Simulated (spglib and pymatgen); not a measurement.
Space group C2/m (No. 12); a = 12.848 Å, b = 3.810 Å, c = 11.604 Å, α = γ = 90.00°, β = 104.68°

| atom | site | symmetry | x | y | z |
|---|---|---|---|---|---|
| Y | 4i | m | 0.1118 | 0.0000 | 0.4215 |
| Y | 4i | m | 0.3005 | 0.0000 | 0.1877 |
| Y | 2a | 2/m | 0.0000 | 0.0000 | 0.0000 |
| S | 4i | m | 0.2594 | 0.0000 | 0.6470 |
| S | 4i | m | 0.0414 | 0.0000 | 0.7851 |
| S | 4i | m | 0.1588 | 0.5000 | 0.0514 |
| S | 2d | 2/m | 0.0000 | 0.5000 | 0.5000 |

### Question
List the strongest reflections for neutron radiation (λ = 1.5401 Å).

### Answer
Simulated powder pattern, neutron, λ = 1.5401 Å (kinematic, ideal powder, no thermal factors, coherent scattering alone; the 30 strongest lines at most, above 1 %, up to 2θ = 90°):

```
2θ (°)  I/Imax (%)                hkl
------  ----------  -----------------
23.88           99              (202)
24.41           32              (110)
24.43           85           (-2 0 3)
27.75           32           (-4 0 1)
31.49           70           (-3 1 1)
31.88           41              (310)
33.13          100           (-3 1 2)
34.22           77              (311)
36.56           39           (-3 1 3)
38.99           51           (-1 1 4)
40.12           44              (005)
42.03           68              (114)
43.42           40              (510)
45.07           31           (-5 1 3)
45.94           41              (511)
46.50           54              (601)
47.43           62           (-6 0 4)
47.69           83              (020)
54.01           45              (222)
54.29           40           (-2 2 3)
57.32           36  (-8 0 2)+(-6 0 6)
64.03           41              (025)
68.81           58              (621)
69.54           69           (-6 2 4)
72.76           46     (-5 1 8)+(910)
77.70           47  (-8 2 2)+(-6 2 6)
79.56           34     (912)+(-7 1 8)
81.03           52              (715)
83.72           60              (119)
87.32           32          (-11 1 3)
```

Structure: Materials Project mp-15670, relaxed with DFT. Worked out with spglib and pymatgen to 0.01 Å.
